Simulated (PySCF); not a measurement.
H2Al (SMILES [AlH2]), doublet, at a GFN2-xTB geometry (such geometries of metal compounds can be far from the true shape) (the spin is typed, not shown lowest). Base run: CCSD(T)/pcseg-1 (PySCF).

Input for PySCF:
```python
from pyscf import gto, scf, cc

mol = gto.M(
    atom='''
Al    0.09151166    0.02167577    0.06206642
H    -0.32072277   -1.44610830   -0.35174611
H    -0.86892878    1.16432324   -0.45511737
''',
    basis='pcseg-1',
    spin=1,
    verbose=4,
)

mf = scf.UHF(mol)
mf.kernel()

mycc = cc.CCSD(mf)
mycc.kernel()
et = mycc.ccsd_t()
print('E(CCSD(T)) = %.10f' % (mycc.e_tot + et))
mf.analyze()
```

The base run was repeated with changes; each row names its change, and settings that it needs were set with it.

| change | ΔE vs base (kcal/mol) | MP2 correlation (Eh) | CC correlation without the perturbative part (Eh) | basis functions |
|---|---|---|---|---|
| base | 0.000 | -0.05650 | -0.07268 | 28 |
| cc.conv_tol = 1e-9 | 0.000 | -0.05650 | -0.07268 | 28 |
| frozen = 4 | 3.33 | -0.05125 | -0.06753 | 28 |
| method = mp2 | 10.82 | -0.05650 | - | 28 |
| method = cisd | 1.60 | - | - | 28 |
| method = ccsd | 0.66 | -0.05650 | -0.07268 | 28 |
| frozen = 6 | 32.49 | -0.01789 | -0.02183 | 28 |
| cc.iterative_damping = 0.8 | 0.000 | -0.05650 | -0.07268 | 28 |
| frozen = 5 | 4.08 | -0.05014 | -0.06637 | 28 |
| cc.diis_space = 3 | 0.000 | -0.05650 | -0.07268 | 28 |

Open shells are given as the SCF converged; they aren't shown to be the lowest states, and a large step between rows can be another state.
